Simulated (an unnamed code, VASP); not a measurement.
## NiTeS (2H NiSTe monolayer) in two plane-wave programs

Aim: how closely do two programs agree when they are given the same cell, functional and k mesh? Of the first pair: The structure shown is the start of the unnamed-code relaxation below; VASP solves that cell, so the two are compared at the walk's first step.

Main program and level: unnamed code; plane waves, with VASP 6.6.1 beside it; PBE.

### 1. The starting structure

The cell holds 3 atoms: 1 Ni, 1 S and 1 Te. Cell: a = 3.595 Å, b = 3.595 Å, c = 16.160 Å, α = 90.0°, β = 90.0°, γ = 120.0°. As first built, before any earlier steps moved the atoms or strained the cell (in the runner's words): own sheet built from covalent radii; start for a relaxation. Vacuum lies along c.

### 2. The unnamed code: relaxation, PBE

The unnamed code runs on its default PAW (the set named soft_2) files.

The two programs are compared at the cell with which this relaxation starts, whose forces are those of its first step.

input.yaml reads:

```yaml
crystal:
  lattice:
    - [3.5945904599, 0.0, 0.0]
    - [-1.7972952299, 3.1130066544, 0.0]
    - [0.0, 0.0, 16.16]
  atoms:
    - { symbol: Ni, position: [0.0, 0.0, 0.5103302964] }
    - { symbol: S, position: [0.3333333333, 0.6666666667, 0.5744854668] }
    - { symbol: Te, position: [0.3333333333, 0.6666666667, 0.4151842268] }
kpoints:
  mp_grid: { grid: [8, 8, 1] }
scf:
  occupations: { method: fermi_dirac, width: 0.05 }
  max_iter: 100
hamiltonian:
  xc: pbe
relax:
  adjacent_minimum: "off"
  f_tol: 0.01
  max_steps: 60
  cell: { fix: [c, alpha, beta] }
```

Started as:

```console
$ dft run input.yaml --threads 4 --pin off --max-ram 10240MiB --backend cpu --events-out ev --progress --plain --runs-dir out
```

Numbers of over 12 decimals in the logs are rounded to 6 here.

Output:

```text
Engine: dft, x86_64-unknown-linux-gnu
Pseudopotentials: kind: paw
Pseudopotential: Ni, paw, valence charge 18, recommended cutoff 420 eV (normal), Ni.paw
Pseudopotential: S, paw, valence charge 6, recommended cutoff 420 eV (normal), S.paw
Pseudopotential: Te, paw, valence charge 16, recommended cutoff 420 eV (normal), Te.paw
Functional definition: PBE
  parameter kappa = 0.804
  parameter beta = 0.066725
  exchange = pbe_x(kappa = kappa, mu = beta*pi^2/3)
  correlation = pbe_c(beta = beta)
Crystal: 3 atoms, lattice volume = 180.830 Å³
Basis set: ecut = 420 eV, 3487 PW (Γ), exchange–correlation on 50×50×240 points (8 copies of the dense FFT grid, shifted against one another)
Bands: 24, of which v1, the nominal top of the filled ones, is band 20 counted from 1 (19 counted from 0)
Symmetry: 6 space group operations
Space group: P3m1 (ITA 156), of the structure as read, at distance tolerance 5.7e-5 Å
k-points: 10 of 64 (time reversal used)
Non-local potential: Ni, projectors of the file, l = 0: 3, l = 1: 2, l = 2: 3, l = 3: 1
Non-local potential: S, projectors of the file, l = 0: 2, l = 1: 2, l = 2: 2
Non-local potential: Te, projectors of the file, l = 0: 2, l = 1: 2, l = 2: 2, l = 3: 2
PAW form: soft (Blöchl's): semilocal exchange-correlation on the pseudo side does not see the compensation charge
PAW one-centre angular grid: Ni, 590 points (default); XC on 64 Gauss nodes
PAW one-centre angular grid: S, 110 points (default); XC on 64 Gauss nodes
PAW one-centre angular grid: Te, 590 points (default); XC on 64 Gauss nodes
Initial density: superposition of atomic densities (neutral atoms: chi_scale 0, normalization atom), corrected by the library's trained network
Initial wavefunctions: pseudopotential atomic-orbital guess
Functional: x = pbe(κ = 0.804, μ = 0.219515), c = pbe(β = 0.066725)
SCF iter   1: F=—  HF=-13721.852403 eV  |F-HF|=—  |Δ(HF+E_count)|=         —  Δρ=5.63e-3  dr2=7.92e-2  ethr=1.77e-3  ⟨swp⟩=9.1  Hψ=1308  notcnv=0
preconditioner: auto → LDOS  [metal: Δε(μ)=0.207 eV  Ē_g=7.471 eV  σ=0.050 eV  W_gap=0.49  n_scr=28 (ndim 8)  ℏωp=13.0 eV  f_vac=0.628  D(μ)=1.63/eV (n_scr^D=6)  β→1.0]
SCF iter   2: F=—  HF=-13721.850050 eV  |F-HF|=—  |Δ(HF+E_count)|=   2.35e-3  Δρ=2.07e-3  dr2=1.72e-2  ethr=1.98e-4  ⟨swp⟩=3.2  Hψ=483  notcnv=0
SCF iter   3: F=—  HF=-13721.849567 eV  |F-HF|=—  |Δ(HF+E_count)|=   4.82e-4  Δρ=2.19e-3  dr2=6.04e-3  ethr=4.30e-5  ⟨swp⟩=2.6  Hψ=451  notcnv=0
SCF iter   4: F=—  HF=-13721.848469 eV  |F-HF|=—  |Δ(HF+E_count)|=   1.10e-3  Δρ=2.04e-4  dr2=1.17e-4  ethr=1.51e-5  ⟨swp⟩=2.0  Hψ=344  notcnv=0
SCF iter   5: F=—  HF=-13721.848625 eV  |F-HF|=—  |Δ(HF+E_count)|=   1.56e-4  Δρ=5.72e-5  dr2=4.21e-6  ethr=2.93e-7  ⟨swp⟩=2.3  Hψ=385  notcnv=0
SCF iter   6: F=—  HF=-13721.848712 eV  |F-HF|=—  |Δ(HF+E_count)|=   8.66e-5  Δρ=2.06e-5  dr2=6.82e-7  ethr=1.05e-8  ⟨swp⟩=2.3  Hψ=418  notcnv=0
SCF iter   7: F=—  HF=-13721.848714 eV  |F-HF|=—  |Δ(HF+E_count)|=   2.11e-6  Δρ=1.22e-5  dr2=2.76e-7  ethr=1.70e-9  ⟨swp⟩=2.0  Hψ=399  notcnv=0
SCF iter   8: F=-13721.848714 eV  HF=-13721.848714 eV  |F-HF|=2.22e-8  |Δ(HF+E_count)|=   8.54e-8  Δρ=3.64e-6  dr2=3.19e-8  ethr=2.50e-10  ⟨swp⟩=3.2  Hψ=1049  notcnv=0
SCF 1 converged in 8 iterations: F = -13721.848714 eV  dr2 = 3.19e-8
  greatest PAW one-centre occupation: 1.001 electrons in one spin orbital (limit 2), on the Ni atom at site 0 (counted from 0), in its partial waves of l = 1
relax step   1: F+E_penalty+E_count = -13721.84871393 eV  Δ(F+E_penalty+E_count) = +0.000e0 eV  max|allowed force component| = 1.611e-1 eV/Å  Δτ_max = 0.0000 Å  P = -0.117 GPa  Ω = 180.830 Å³  fix = [c, alpha, beta]  reactions: c +0.247 GPa  (8 SCF iters, dr2 threshold 1.00e-7 eV, accepted)
[...]
relax step   3: F+E_penalty+E_count = -13721.85758934 eV  Δ(F+E_penalty+E_count) = -3.367e-3 eV  max|allowed force component| = 2.153e-1 eV/Å  Δτ_max = 0.0366 Å  P = +0.491 GPa  Ω = 172.713 Å³  energy of the carried Pulay correction = +5.030e-4 eV  fix = [c, alpha, beta]  reactions: c +0.459 GPa  (7 SCF iters, dr2 threshold 3.00e-7 eV, accepted)
[...]
relax step   4: F+E_penalty+E_count = -13721.86200284 eV  Δ(F+E_penalty+E_count) = -4.413e-3 eV  max|allowed force component| = 2.672e-2 eV/Å  Δτ_max = 0.0112 Å  P = -0.057 GPa  Ω = 174.862 Å³  energy of the carried Pulay correction = +3.676e-4 eV  fix = [c, alpha, beta]  reactions: c -0.057 GPa  (7 SCF iters, dr2 threshold 3.00e-7 eV, accepted)
[...]
relax step   5: F+E_penalty+E_count = -13721.86208720 eV  Δ(F+E_penalty+E_count) = -8.436e-5 eV  max|allowed force component| = 1.739e-3 eV/Å  Δτ_max = 0.0011 Å  P = -0.004 GPa  Ω = 174.605 Å³  energy of the carried Pulay correction = +3.837e-4 eV  fix = [c, alpha, beta]  reactions: c -0.008 GPa  (6 SCF iters, dr2 threshold 4.46e-8 eV, accepted)
[...]
relax step   6: F+E_penalty+E_count = -13721.86168032 eV  Δ(F+E_penalty+E_count) = +4.069e-4 eV  max|allowed force component| = 1.624e-3 eV/Å  Δτ_max = 0.0000 Å  P = -0.002 GPa  Ω = 174.605 Å³  fix = [c, alpha, beta]  reactions: c -0.007 GPa  stress off target by 4.30e-4 GPa on what of the cell is left free  SCF on the basis re-selected at this cell (its energy is not comparable with the rows above)  (8 SCF iters)
basis re-selected at this cell: Δ(F+E_penalty+E_count) = +4.069e-4 eV, ΔP = +0.002 GPa vs the last step (what re-selecting the basis moved, of the pressure what is left beyond the Pulay correction that the steps carried, after the strain that the cell walked since its last selection, with what the two solves' SCF thresholds leave and, on support functions, any second-order correction that the steps lacked; it is no measure of the basis error at this ecutwfc). The dense FFT grid was sized anew with the basis: this SCF ran on 24×24×120 points, the steps before it on 25×25×120, so part of this shift can come from that change (see relax.cell in the input reference). [rest of the remark cut]
SCF converged after 8 iterations
Free energy (F): -13721.861680 eV
Harris-Foulkes:  -13721.861680 eV  (|F-HF|=2.00e-11)
Internal energy: -13721.849090 eV  (E = F + TS)
E sigma→0 (E₀):  -13721.855385 eV
Entropy (-TS):   -0.012591 eV (-4.197 meV/atom)
Fermi energy:    0.930996 eV
--- Per-component energies (eV) ---
  E_band       = -1037.060370
  E_kinetic    = 569.642977
  E_local      = -26803.876959  (includes V_loc(G=0)·N_el)
  E_nonlocal   = 357.490141
  E_hartree    = 13027.396281
  E_xc         = -305.148752
  E_vxc        = -299.540408  (∫ρ·V_xc dr)
  E_paw        = -6895.340315  (= ΣΔE_a)
  E_vpaw       = -915.569147  (= ΣTr[D̂ρ^β])
  E_aug_tail   = 0.000338  (compensation charges beyond the density's cutoff)
  E_ewald      = 6327.987200
  E_smearing   = -0.012591  (= −TS)
  E_closure    = -0.000000  (closes the sum)
  Σ components = -13721.861680   (vs F -13721.861680, Δ=0.00e0)
--- Forces (eV/Å), atoms counted from 1 ---
  atom   1  Ni     0.00000000    -0.00000000     0.00157562
  atom   2  S      0.00000000    -0.00000000    -0.00162404
  atom   3  Te    -0.00000000     0.00000000     0.00004804
  max |Σ_I F_I| component: 3.82e-7 eV/Å
--- Stress (GPa, compression-positive) ---
        0.000430       0.000000      -0.000000
        0.000000       0.000430      -0.000000
       -0.000000      -0.000000      -0.006550
  P = ⅓ Tr σ = -0.0019 GPa (-0.019 kbar)
--- Relaxed structure (5 steps of the walk, 5 accepted, 1 SCFs on fresh bases) ---
  F+E_penalty+E_count = -13721.86168032 eV   max|allowed force component| = 1.624e-3 eV/Å   (the final SCF, on the basis selected at the relaxed cell)
  cell:  # Å, volume = 174.6051 Å³
    - [3.532177, -2.8366362969444296e-11, 0]
    - [-1.766089, 3.058955, 0]
    - [0, 0, 16.16]
  atoms:
    - { symbol: Ni, position: [0, -3.700743415524894e-17, 0.512425] }
    - { symbol: S, position: [0.333333, 0.666667, 0.575980] }
    - { symbol: Te, position: [0.333333, 0.666667, 0.411594] }
```

Wall time 5.2 s (4 threads of Intel Xeon Platinum 8488C (Sapphire Rapids), shared host); peak memory 0.61 GiB.

### 3. VASP: single point, PBE, start cell, pair 1

The same cell, functional, mesh and smearing now go to VASP, with its own data sets.

Lines of VASP's logs that name or quote its potential files are left out.

INCAR reads:

```
SYSTEM = NiTeS
PREC = Accurate
ENCUT = 520
EDIFF = 1E-06
NELM = 120
ISMEAR = -1
SIGMA = 0.05
LREAL = .FALSE.
ALGO = Normal
GGA = PE
NBANDS = 17
LASPH = .TRUE.
LORBIT = 11
LWAVE = .FALSE.
LCHARG = .FALSE.
ISIF = 2
GGA_COMPAT = .FALSE.
```

POSCAR reads:

```
NiTeS
1.0
    3.5945900000      0.0000000000      0.0000000000
   -1.7972950000      3.1130070000      0.0000000000
    0.0000000000      0.0000000000     16.1600000000
Ni S Te
1 1 1
Direct
    0.0000000000      0.0000000000      0.5103303218
    0.3333333333      0.6666666667      0.5744854579
    0.3333333333      0.6666666667      0.4151842203
```

KPOINTS reads:

```
Automatic mesh
0
Gamma
8 8 1
0 0 0
```

The projector-augmented-wave data sets are Ni, S and Te (PBE family, release 64).

Started as:

```console
$ mpirun -np 1 vasp_std
```

Output:

```text
[banner, memory and clock lines left out]
running    1 mpi-ranks, on    1 nodes
 distrk:  each k-point on    1 cores,    1 groups
 distr:  one band on    1 cores,    1 groups

 POSCAR found type information on POSCAR NiS Te
 POSCAR found :  3 types and       3 ions
 LDA part: xc-table for (Slater+PW92), standard interpolation
 POSCAR, INCAR and KPOINTS ok, starting setup
 FFT: planning ... GRIDC
 FFT: planning ... GRID_SOFT
 FFT: planning ... GRID
 WAVECAR not read
 entering main loop
       N       E                     dE             d eps       ncg     rms          rms(c)
DAV:   1     0.141589331826E+03    0.14159E+03   -0.82155E+03   340   0.103E+03
DAV:   2     0.133301025634E+01   -0.14026E+03   -0.13512E+03   443   0.222E+02
DAV:   3    -0.136193080440E+02   -0.14952E+02   -0.14670E+02   380   0.770E+01
DAV:   4    -0.141238128944E+02   -0.50450E+00   -0.50370E+00   510   0.163E+01
DAV:   5    -0.141360108486E+02   -0.12198E-01   -0.12197E-01   493   0.220E+00    0.151E+01
DAV:   6    -0.178436175892E+02   -0.37076E+01   -0.43470E+01   371   0.112E+02    0.227E+01
DAV:   7    -0.132485720893E+02    0.45950E+01   -0.70421E+00   451   0.724E+01    0.856E+00
DAV:   8    -0.134230583480E+02   -0.17449E+00   -0.87055E+00   483   0.515E+01    0.881E+00
DAV:   9    -0.129005263266E+02    0.52253E+00   -0.36222E+00   448   0.291E+01    0.194E+00
DAV:  10    -0.128627800396E+02    0.37746E-01   -0.22426E-01   466   0.438E+00    0.107E+00
DAV:  11    -0.128631132801E+02   -0.33324E-03   -0.16401E-02   406   0.861E-01    0.104E+00
DAV:  12    -0.128627792764E+02    0.33400E-03   -0.52396E-04   557   0.206E-01    0.990E-01
DAV:  13    -0.128587967678E+02    0.39825E-02   -0.89359E-03   441   0.132E+00    0.359E-01
DAV:  14    -0.128579799419E+02    0.81683E-03   -0.17915E-03   420   0.335E-01    0.355E-01
[...]
DAV:  19    -0.128578625255E+02   -0.34146E-04   -0.52422E-05   403   0.656E-02    0.310E-02
DAV:  20    -0.128579006739E+02   -0.38148E-04   -0.87325E-06   420   0.288E-02    0.284E-02
DAV:  21    -0.128579771651E+02   -0.76491E-04   -0.72990E-06   376   0.162E-02    0.514E-02
DAV:  22    -0.128579907301E+02   -0.13565E-04   -0.44727E-06   453   0.224E-02    0.237E-02
DAV:  23    -0.128580220725E+02   -0.31342E-04   -0.44055E-06   361   0.219E-02    0.766E-03
DAV:  24    -0.128580342320E+02   -0.12159E-04   -0.13398E-06   346   0.802E-03    0.889E-03
DAV:  25    -0.128580370840E+02   -0.28520E-05   -0.38324E-07   350   0.632E-03    0.617E-03
DAV:  26    -0.128580376873E+02   -0.60330E-06   -0.85271E-08   332   0.261E-03
   1 F= -.12858038E+02 E0= -.12851271E+02  d E =-.135335E-01
```

OUTCAR, selected parts (step 3):

```text
ion  position               nearest neighbor table
   1  0.000  0.000  0.510-   2 2.32   2 2.32   2 2.32   3 2.58   3 2.58   3 2.58
   2  0.333  0.667  0.574-   1 2.32   1 2.32   1 2.32   3 2.57
   3  0.333  0.667  0.415-   2 2.57   1 2.58   1 2.58   1 2.58

  LATTYP: Found a hexagonal cell.
 ALAT       =     3.5945900000
 C/A-ratio  =     4.4956448441

 Subroutine GETGRP returns: Found  6 space group operations
 (whereof  6 operations were pure point group operations)

The static configuration has the point symmetry C_3v.

 Found     10 irreducible k-points:

   k-points           NKPTS =     10   k-points in BZ     NKDIM =     10   number of bands    NBANDS=     17

   dimension x,y,z NGX =    28 NGY =   28 NGZ =  120
   dimension x,y,z NGXF=    56 NGYF=   56 NGZF=  240

   ENCUT  =  520.0 eV  38.22 Ry    6.18 a.u.   6.68  6.68 30.05*2*pi/ulx,y,z

   NELECT =      22.0000    total number of electrons

 k-points in reciprocal lattice and weights: Automatic mesh
   0.00000000  0.00000000  0.00000000       0.016
   0.12500000  0.00000000  0.00000000       0.094
   0.25000000  0.00000000  0.00000000       0.094
   0.37500000  0.00000000  0.00000000       0.094
   0.50000000  0.00000000  0.00000000       0.047
   0.12500000  0.12500000  0.00000000       0.094
   0.25000000  0.12500000  0.00000000       0.188
   0.37500000  0.12500000  0.00000000       0.188
   0.25000000  0.25000000  0.00000000       0.094
   0.37500000  0.25000000  0.00000000       0.094

 average (electrostatic) potential at core
       1 -92.0398       2 -92.8609       3 -95.9333

 E-fermi :  -0.3947

 k-point     1 :       0.0000    0.0000    0.0000
  band No.  band energies     occupation
    ...
      5      -4.3506      2.00000
      6      -2.9740      2.00000
      7      -2.9740      2.00000
      8      -2.4007      2.00000
      9      -0.6741      1.99254
     10       0.0529      0.00026
     11       0.0529      0.00026
     12       1.0487      0.00000
     13       1.0487      0.00000
     14       2.8753      0.00000
    ...

 k-point     2 :       0.1250    0.0000    0.0000
  band No.  band energies     occupation
    ...
      6      -3.1204      2.00000
      7      -3.0551      2.00000
      8      -2.3887      2.00000
      9      -0.6994      1.99550
     10      -0.4712      1.64418
     11      -0.2054      0.04442
     12       0.1257      0.00006
     13       0.8990      0.00000
     14       3.2348      0.00000
     15       3.9930      0.00000
    ...

 k-point     3 :       0.2500    0.0000    0.0000
  band No.  band energies     occupation
    ...
      7      -3.2251      2.00000
      8      -2.5108      2.00000
      9      -1.4114      2.00000
     10      -1.2826      2.00000
     11      -0.8438      1.99975
     12       0.0435      0.00031
     13       0.7357      0.00000
     14       3.7937      0.00000
     15       4.1163      0.00000
     16       4.8300      0.00000
    ...

  Total       -0.3144854     -0.3144856      0.1844763     -0.0000000      0.0000000      0.0000000
  in kB       -2.7863798     -2.7863812      1.6344827     -0.0000000      0.0000000      0.0000000
  external PRESSURE =      -1.3127594 kB  Pullay stress =       0.0000000 kB

  energy-cutoff  :      520.00
  volume of cell :      180.83
      direct lattice vectors                 reciprocal lattice vectors
     3.594590000  0.000000000  0.000000000     0.278195844  0.160616407  0.000000000
    -1.797295000  3.113007000  0.000000000     0.000000000  0.321232814  0.000000000
     0.000000000  0.000000000 16.160000000     0.000000000  0.000000000  0.061881188

 POSITION                                       TOTAL-FORCE (eV/Angst)
 -----------------------------------------------------------------------------------
      0.00000      0.00000      8.24694         0.000000      0.000000      0.131894
     -0.00000      2.07534      9.28368        -0.000000     -0.000000     -0.005691
     -0.00000      2.07534      6.70938         0.000000     -0.000000     -0.126203
 -----------------------------------------------------------------------------------
    total drift:                                0.000000      0.000023     -0.000066

  FREE ENERGIE OF THE ION-ELECTRON SYSTEM (eV)
  ---------------------------------------------------
  free  energy   TOTEN  =       -12.8580376873 eV

  energy  without entropy=      -12.8445041471  energy(sigma->0) =      -12.85127092

 total charge
# of ion       s       p       d       tot
------------------------------------------
    1        0.418   0.500   8.420   9.338
    2        1.365   2.243   0.000   3.608
    3        1.402   1.846   0.074   3.322
--------------------------------------------------
tot          3.185   4.590   8.494  16.268

[... 3 further parts left out ...]
```

This run has no spin polarisation, so a moment on Ni, if there is one, isn't seen.

### 4. Comparison

Known differences besides the potentials themselves: the data sets hold 40 valence electrons in the unnamed code (on its default PAW (the set named soft_2) files) and 22 in VASP; the cutoff is 420 eV in the unnamed code and 520 eV in VASP. Total energies have different zeros and are not compared.

Forces (eV/Å; atoms numbered as in POSCAR):

```tsv
atom	unnamed code x, y, z	VASP x, y, z
Ni1	0.000, 0.000, 0.124	0.000, 0.000, 0.132
S2	0.000, 0.000, 0.037	0.000, 0.000, -0.006
Te3	0.000, 0.000, -0.161	0.000, 0.000, -0.126
```

The forces differ by 19 meV/Å r.m.s., which is 30.5 % of the r.m.s. force of 0.061 eV/Å (both taken over all components). Where the cell holds vacuum, a pressure given here is an average over it and none of the material.

### 5. The unnamed code: relaxation, PBE

This run makes the geometry at which the two programs are then compared.

The structure compared here is the end of the unnamed-code relaxation.

This is the run of step 2 again, met here at its other cell.

### 6. VASP: single point, PBE, cell relaxed in part, pair 2

The same cell, functional, mesh and smearing now go to VASP, with its own data sets.

Changes to INCAR since step 3:

```diff
@@ -2,3 +2,3 @@
 PREC = Accurate
-ENCUT = 520
+ENCUT = 600
 EDIFF = 1E-06
```

POSCAR reads:

```
NiTeS
1.0
    3.5321771653      0.0000000000      0.0000000000
   -1.7660885826      3.0589551559      0.0000000000
    0.0000000000      0.0000000000     16.1600000000
Ni S Te
1 1 1
Direct
    0.0000000000      0.0000000000      0.5124253302
    0.3333333333      0.6666666667      0.5759803525
    0.3333333333      0.6666666667      0.4115943073
```

KPOINTS is that of step 3.

Started as:

```console
$ mpirun -np 1 vasp_std
```

Output:

```text
[... set-up lines as in an earlier step ...]
 entering main loop
       N       E                     dE             d eps       ncg     rms          rms(c)
DAV:   1     0.148677120600E+03    0.14868E+03   -0.91332E+03   340   0.116E+03
DAV:   2     0.240045293871E+01   -0.14628E+03   -0.14096E+03   414   0.228E+02
DAV:   3    -0.137059264518E+02   -0.16106E+02   -0.15763E+02   414   0.826E+01
DAV:   4    -0.142207540578E+02   -0.51483E+00   -0.51400E+00   461   0.164E+01
[...]
DAV:  31    -0.128677437393E+02   -0.15726E-05   -0.96119E-08   341   0.265E-03    0.382E-03
DAV:  32    -0.128677449263E+02   -0.11869E-05   -0.59048E-08   336   0.144E-03    0.182E-03
DAV:  33    -0.128677451439E+02   -0.21758E-06   -0.46710E-08   325   0.124E-03
   1 F= -.12867745E+02 E0= -.12861579E+02  d E =-.123330E-01
```

Hardware: 1 MPI rank of Intel Xeon Platinum 8488C (Sapphire Rapids), shared host.

OUTCAR, selected parts (step 6):

```text
  Total        0.0006669      0.0006669     -0.1080934      0.0000000      0.0000000     -0.0000000
  in kB        0.0061195      0.0061195     -0.9918657      0.0000000      0.0000000     -0.0000000
  external PRESSURE =      -0.3265422 kB  Pullay stress =       0.0000000 kB

 POSITION                                       TOTAL-FORCE (eV/Angst)
 -----------------------------------------------------------------------------------
      0.00000      0.00000      8.28079        -0.000000      0.000000      0.007493
     -0.00000      2.03930      9.30784         0.000000     -0.000000     -0.039947
     -0.00000      2.03930      6.65136        -0.000000      0.000000      0.032454
 -----------------------------------------------------------------------------------
    total drift:                                0.000000     -0.000000     -0.000147

  FREE ENERGIE OF THE ION-ELECTRON SYSTEM (eV)
  ---------------------------------------------------
  free  energy   TOTEN  =       -12.8677451439 eV

  energy  without entropy=      -12.8554121044  energy(sigma->0) =      -12.86157862

[... 1 part as in an earlier step ...]

[... 2 further parts left out ...]
[key lines of the parts left out:]
E-fermi :  -0.3062
```

(Part 1 of 2 ends here.)

[Lines on the potential files, build, host, timing and source positions are cut from VASP's logs without a mark.]

[Logs are printed without paths, hosts, clocks, repeated set-up lines and the standing remarks that a program may print on its own settings, such as how far it seeks lower states.]

[Hosts, paths, dates, database ids (printed as entryN), source tags and the programs' standing remarks are cut or masked in the printed files.]

[VASP runs that did not converge can be left out without a line of their own.]
